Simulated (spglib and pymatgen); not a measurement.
Space group P2₁/m (No. 11); a = 4.3011 Å, b = 3.6335 Å, c = 5.9614 Å, α = 90.00°, β = 109.01°, γ = 90.00°

| atom | site | symmetry | x | y | z |
|---|---|---|---|---|---|
| Y | 2e | m | 0.6682 | 0.2500 | 0.3108 |
| H | 2e | m | 0.0175 | 0.2500 | 0.9203 |
| O | 2e | m | 0.2338 | 0.2500 | 0.4489 |
| O | 2e | m | 0.2486 | 0.2500 | 0.9379 |

**Question.** Generate every atomic position in the conventional cell.

**Answer.** 8 atoms, in fractional coordinates:

```tsv
atom	x	y	z
Y	0.3318	0.7500	0.6892
Y	0.6682	0.2500	0.3108
H	0.0175	0.2500	0.9203
H	0.9825	0.7500	0.0797
O	0.2338	0.2500	0.4489
O	0.7662	0.7500	0.5511
O	0.2486	0.2500	0.9379
O	0.7514	0.7500	0.0621
```

Structure: Materials Project mp-626151, relaxed with DFT. Analysis: spglib and pymatgen, 0.01 Å.
